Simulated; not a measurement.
A user runs the unnamed code on SrAg3 (P1, 4 atoms in the cell) and asks whether the run is sound. The aim is a self-consistent single point with DFT, PBE, plane waves, default PAW files.

Input as run:

Input for the unnamed code:
```yaml
# SrAg3
crystal:
  lattice:
    - [-2.325280, 2.325280, 5.179430]
    - [2.325280, -2.325280, 5.179430]
    - [2.325280, 2.325280, -5.179430]
  atoms:
    - { symbol: Ag, position_ang: [0.023878, -0.032291, 5.138134] }
    - { symbol: Ag, position_ang: [-0.021383, 2.322648, 2.620388] }
    - { symbol: Ag, position_ang: [2.337997, 0.026924, 2.622910] }
    - { symbol: Sr, position_ang: [-0.015217, 0.007999, -0.022572] }
basis:
  ecutwfc: 145.0
kpoints:
  mp_grid: { grid: [6, 6, 8] }
hamiltonian:
  xc: pbe
  pseudopotentials: { kind: paw }
scf:
  occupations: { method: cold, width: 0.05 }
output:
  forces: true
  eigenvalues: true
  stress: true
```

Log, with long lists cut:

```
WARN basis.ecutwfc = 145 eV is below the records' recommended cutoff, and the density's cutoff is lower with it unless basis.ecutrho_ratio is high enough to …
WARN dft: RAYON_NUM_THREADS=1 ignored (pool sized by the plan → 1); use --threads N
Pseudopotentials: kind: paw
Pseudopotential: Ag, paw, valence charge 19
Pseudopotential: Sr, paw, valence charge 10
Crystal: 4 atoms, lattice volume = 112.019 Å³
Basis set: ecut = 145 eV, 439 PW (Γ), exchange–correlation on 50×50×50 points (8 copies of the dense FFT grid, shifted against one another)
Bands: 41, of which v1, the nominal top of the filled ones, is band 34 counted from 1 (33 counted from 0)
Symmetry: 1 space group operations
Space group: P1 (ITA 1), of the structure as read, at distance tolerance 4.8e-5 Å
k-points: 148 of 288 (time reversal used)
Initial density: superposition of atomic densities (neutral atoms: chi_scale 0, normalization atom), corrected by the library's trained network
Initial wavefunctions: pseudopotential atomic-orbital guess
Eigensolver: davidson
Functional: x = pbe(κ = 0.804, μ = 0.2195149727645171), c = pbe(β = 0.06672455060314922)
SCF iter   1: F=—  HF=-26155.212114 eV  |F-HF|=—  |Δ(HF+E_count)|=         —  Δρ=4.43e-1  dr2=1.70e2  ethr=1.77e-3  ⟨swp⟩=7.1  Hψ=24752  notcnv=0  defer=4
all-band conjugate gradients solve this SCF's bands
preconditioner: auto → Kerker (q_TF=auto, 2.504 Å⁻¹)
SCF iter   2: F=—  HF=-26116.355636 eV  |F-HF|=—  |Δ(HF+E_count)|=    3.89e1  S|Δr|=    0.00e0  Δρ=2.68e-1  dr2=6.28e1  ethr=1.77e-3  ⟨swp⟩=2.1  Hψ=13029  notcnv=0  defer=379
   [... lines left out ...]
SCF iter   9: F=—  HF=-26090.792279 eV  |F-HF|=—  |Δ(HF+E_count)|=   1.52e-4  S|Δr|=    0.00e0  Δρ=3.95e-5  dr2=2.98e-6  ethr=1.18e-7  ⟨swp⟩=2.0  Hψ=8516  notcnv=0  defer=394
SCF iter  10: F=—  HF=-26090.792279 eV  |F-HF|=—  |Δ(HF+E_count)|=   2.72e-8  S|Δr|=    0.00e0  Δρ=8.76e-6  dr2=1.79e-7  ethr=4.45e-9  ⟨swp⟩=2.0  Hψ=8143  notcnv=0  defer=394
SCF iter  11: F=-26090.792279 eV  HF=-26090.792279 eV  |F-HF|=2.52e-9  |Δ(HF+E_count)|=   5.09e-9  S|Δr|=    0.00e0  Δρ=2.19e-6  dr2=1.18e-8  ethr=1.49e-10  ⟨swp⟩=9.6  Hψ=21130  notcnv=0
SCF 1 converged in 11 iterations: F = -26090.792279 eV  dr2 = 1.18e-8
Stability not checked (fill_not_monotonic)
Free energy (F): -26090.792279 eV
Internal energy: -26090.792533 eV  (E = F + TS)
E sigma→0 (E₀):  -26090.792364 eV
Entropy (-TS):   0.000254 eV (0.063 meV/atom)
Fermi energy:    10.188824 eV
--- Forces (eV/Å), atoms counted from 1 ---
  atom   1  Ag     0.07640315    -0.13709158    -0.91195834
  atom   2  Ag    -0.25679078    -0.09292497     0.34529500
  atom   3  Ag     0.14205241     0.24380353     0.33440647
  atom   4  Sr     0.03831238    -0.01375531     0.23240980
--- Stress (GPa, compression-positive) ---
       -2.803705       0.226317      -0.354953
        0.226317      -2.782783      -0.039533
       -0.354953      -0.039533       2.474186
  P = ⅓ Tr σ = -1.0374 GPa (-10.374 kbar)
  The stress holds the Pulay correction. Without it, at fixed plane waves, as pw.x and ABINIT print it: P = -1056.3365 GPa
```

Question: Is this run sound? If not, what is wrong?

Answer: The run is not sound. The fault is a basis or grid far too coarse for these potentials. Far below the cutoff that the potentials were made for, the basis cannot represent the orbitals near the nuclei, and energies, forces and above all the stress go wrong. To fix it, restore the cutoff that the potentials need and check convergence. The run converged in 11 iterations without an error; against the sound input the free energy goes up by 56.3 eV/atom, the pressure goes from -4.94 to -1.04 GPa and the largest force goes from 0.159 to 0.925 eV/Å. At a fixed set of plane waves, without the program's Pulay estimate, the pressure is -1056.34 GPa against -4.97 GPa.

The sound input it was made from differs as follows (other fixes are possible):
```diff
-  ecutwfc: 145.0
+  ecutwfc: 420.0 eV
-  occupations: { method: cold, width: 0.05 }
+  occupations: { method: cold, width: 0.05 eV }
```

With that input, the run converged in 8 iterations: free energy E − TS (on the zero of these files) -26315.8448 eV; Fermi level (on the code's own zero) 9.73 eV; pressure -4.94 GPa; largest force (vector length) 0.159 eV/Å (DFT, PBE, plane waves, default PAW files).

On the sound input: the starting cell was generated: these elements placed on a structure prototype, without a prior relaxation; it need not be a known phase or ordering of this composition. Its atoms were displaced at random. With a pressure of about -5 GPa the cell is away from its equilibrium volume at this level. The unnamed code's pressure includes its estimate of the finite-basis (Pulay) stress.
